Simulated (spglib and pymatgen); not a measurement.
Simulated powder pattern, Fe Kα, λ = 1.93735 Å (kinematic, ideal powder, no thermal factors, no anomalous dispersion; the 14 strongest lines at most, above 1 %, up to 2θ = 90°):

```csv
2θ (°),I/Imax (%)
15.23,77
30.74,17
32.42,26
33.65,35
38.23,100
48.95,19
53.26,35
57.04,32
59.41,16
62.76,9.6
66.20,13
67.93,9.0
70.75,17
81.82,10
```

Task: Which structure gives this pattern?
A) KTbS2, R-3m, hexagonal axes (No. 166), a = b = 4.0576 Å, c = 21.9270 Å, α = β = 90.00°, γ = 120.00°
B) K2SnS3, P-1 (No. 2), a = 6.7720 Å, b = 7.4852 Å, c = 8.2602 Å, α = 75.60°, β = 73.06°, γ = 66.94°
C) K2MnS2, Ibam (No. 72), a = 6.8728 Å, b = 12.6530 Å, c = 6.2685 Å, α = β = γ = 90.00°
D) Tb2SO2, P-3m1 (No. 164), a = b = 3.8096 Å, c = 6.6139 Å, α = β = 90.00°, γ = 120.00°

Result: A, KTbS2, R-3m, hexagonal axes (No. 166), a = b = 4.0576 Å, c = 21.9270 Å, α = β = 90.00°, γ = 120.00°

Other candidates: Tb2SO2, DFT-relaxed, Materials Project mp-12668; K2MnS2, DFT-relaxed, Materials Project mp-8713; K2SnS3, DFT-relaxed, Materials Project mp-1120733.

Structure: Materials Project mp-999129, relaxed with DFT. Worked out with spglib and pymatgen to 0.01 Å.
